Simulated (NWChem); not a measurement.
|  | SMILES | formula | geometry optimised at |
|---|---|---|---|
| A | N#CO[SiH](F)F | CHF2NOSi | PBE0/def2-SVP |
| B | C(F)(F)(F)C#C | C3HF3 | PBE0/def2-SVP |
| C | C#C[SiH2]OC#N | C3H3NOSi | PBE0/def2-SVP |
| D | C#C[C@@H](F)[SiH3] | C3H5FSi | PBE-D3(BJ)/def2-SVP |

Question: Rank by dipole moment, lowest first, as NWChem gives it at PBE/6-31G*. Flexible species stand in one conformer each, which need not be the lowest.

Answer: D (1.46 D), B (1.85 D), A (3.41 D), C (4.83 D)
